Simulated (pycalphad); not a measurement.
An equivalent pycalphad script:

```python
from pycalphad import Database, equilibrium, calculate, variables as v
import numpy as np
db = Database('COST507.tdb')
comps = ['ZN', 'SN', 'VA']
phases = ['BCT_A5', 'HCP_ZN', 'LIQUID']
eq = equilibrium(db, comps, phases, {v.X('SN'): 0.654, v.T: np.arange(900, 299, -20), v.P: 101325, v.N: 1}, output=['HM', 'SM'])
```

Source of the numbers: pycalphad with the COST 507 light-alloy database (1999); pressure 1 atm. The data set is of 1999 and partly superseded. Amounts are mole fractions of atoms.

Results at three of the temperatures:

```
T = 880.00 K, P = 101325 Pa, N = 1 mol of atoms
G = -60382 J/mol, H = 26089 J/mol, S = 98.26 J/(mol K)  (SER reference)
chemical potentials (J/mol): Zn -54309, Sn -63596
phase             fraction      x(Zn)      x(Sn)
LIQUID              1.0000     0.3460     0.6540
```

```
T = 720.00 K, P = 101325 Pa, N = 1 mol of atoms
G = -45087 J/mol, H = 21690 J/mol, S = 92.75 J/(mol K)  (SER reference)
chemical potentials (J/mol): Zn -39455, Sn -48067
phase             fraction      x(Zn)      x(Sn)
LIQUID              1.0000     0.3460     0.6540
```

```
T = 300.00 K, P = 101325 Pa, N = 1 mol of atoms
G = -14365 J/mol, H = 58 J/mol, S = 48.08 J/(mol K)  (SER reference)
chemical potentials (J/mol): Zn -12489, Sn -15358
phase             fraction      x(Zn)      x(Sn)
BCT_A5              0.6549     0.0014     0.9986
HCP_ZN              0.3451     1.0000   2.04e-06
```

Changes of the phase set, refined by bisection:

```tsv
T (K)	phases above	phases below
564.9	liquid	hcp (Zn) + liquid
471.7	hcp (Zn) + liquid	bct (Sn) + hcp (Zn)
```

HCP_ZN is hcp (Zn); BCT_A5 is bct (Sn).
